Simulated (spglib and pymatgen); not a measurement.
Film: CeCo3B2, P6/mmm (No. 191), a = b = 5.1189 Å, c = 2.8915 Å, α = β = 90.00°, γ = 120.00°.

Substrate: AlN, P6₃mc (No. 186), a = b = 3.1286 Å, c = 5.0170 Å, α = β = 90.00°, γ = 120.00°; face (100).

**Question.** How well do low-index faces of CeCo3B2 match AlN (100)? Give a small common cell within about 3 % in length and 1 % in angle.

**Answer.** Several could match; the one computed here: lattice matching after Zur and McGill, cells up to 250 Å², about 3 % in length and 1 % in angle, strain as put on the film; geometry alone, chemistry at the interface ignored.

```tsv
film face	film meshes	substrate meshes	area (Å²)	side 1 (Å)	side 2 (Å)	angle (°)	strain 1 (%)	strain 2 (%)
(001)	8	11	172.7	5.02	34.41	90.0	-2.0	-3.0
(100)	10	9	141.3	5.02	28.16	90.0	-2.0	-2.6
(110)	none	–	–	–	–	–	–	–
(101)	6	10	157.0	5.02	31.29	90.0	-2.0	-1.5
```

AlN: Structure: Materials Project mp-661, relaxed with DFT.

The structure is the DFT-relaxed one (GGA, GGA+U or r2SCAN) of Materials Project entry mp-4454. Analysis: spglib and pymatgen, 0.01 Å.
